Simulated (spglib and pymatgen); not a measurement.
## Hf$_{2}$InPd$_{2}$ in P4₂/mnm

```cif
data_Hf8In4Pd8
_chemical_formula_sum 'Hf8 In4 Pd8'
_space_group_name_H-M_alt 'P42/mnm'
_space_group_IT_number 136
_space_group_name_Hall '-P 4n 2n'
_cell_length_a 7.45811
_cell_length_b 7.45811
_cell_length_c 6.75551
_cell_angle_alpha 90.000
_cell_angle_beta 90.000
_cell_angle_gamma 90.000
loop_
_atom_site_label
_atom_site_type_symbol
_atom_site_symmetry_multiplicity
_atom_site_Wyckoff_symbol
_atom_site_fract_x
_atom_site_fract_y
_atom_site_fract_z
_atom_site_occupancy
Hf1 Hf 4 f 0.15287 0.15287 0.00000 1
Hf2 Hf 4 g 0.18283 0.18283 0.50000 1
In1 In 4 d 0.00000 0.50000 0.25000 1
Pd1 Pd 8 j 0.37022 0.37022 0.22009 1
```

Problem. Decompose the zone-centre vibrations into irreducible representations and say which are IR or Raman active.

Solution. Point group 4/mmm, 20 atoms in the primitive cell, 60 modes. Γ = 4A1g + 3A2g + 4B1g + 5B2g + 7Eg + 2A1u + 5A2u + 4B1u + B2u + 9Eu. Acoustic: A2u + Eu. IR active: 4A2u + 8Eu. Raman active: 4A1g + 4B1g + 5B2g + 7Eg. Silent: 3A2g + 2A1u + 4B1u + B2u. (Labels as in phonopy's character tables, standard setting.)

Problem. State what symmetry allows for the dielectric, piezoelectric and elastic tensors.

Solution. 
- Point group: 4/mmm
- Centre of inversion: yes
- Chiral (Sohncke) group: no
- Spontaneous polarisation: forbidden
- Dielectric tensor: 2 independent; non-zero ε11, ε22, ε33
- Piezoelectric tensor: all zero
- Elastic tensor: 6 independent; non-zero C11, C12, C13, C22, C23, C33, C44, C55, C66

(Cartesian frame: a along x, b in the xy plane; Voigt indices.)

Structure: Materials Project mp-1212691, relaxed with DFT. Worked out with spglib and pymatgen to 0.01 Å.
